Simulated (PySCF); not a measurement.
Gas-phase reaction: 6 CH2F → CH2FCF3 + 2 HF + C4H8 (trans-2-butene)

Energies from PySCF (xtb for GFN2), thermal terms from the rigid-rotor harmonic-oscillator model, ideal gas at 1 bar. † marks an energy on the PBE0/def2-TZVP geometry and frequencies; other levels use their own. Open shells (unrestricted): CH2F (multiplicity 2); the rest are closed-shell singlets. GFN2 has no spin-polarisation term. CH2F: computed as isolated molecules; such fragments, hydroxides, amides, oligomers or adducts are transient or little studied in the gas.

HF/def2-TZVP† gives ΔH°(298 K) = -887 kJ.

Problem. What do GFN2-xTB, LDA/def2-TZVP†, M06-2X/def2-TZVP† give?

Solution. GFN2-xTB: -1338 kJ; LDA/def2-TZVP†: -1398 kJ; M06-2X/def2-TZVP†: -1249 kJ. For scale, ΔH°(298 K) is -887 kJ at this level, -1255 kJ at ωB97M-V/def2-TZVP†, and runs from -1398 to -887 kJ over the 19 levels computed.
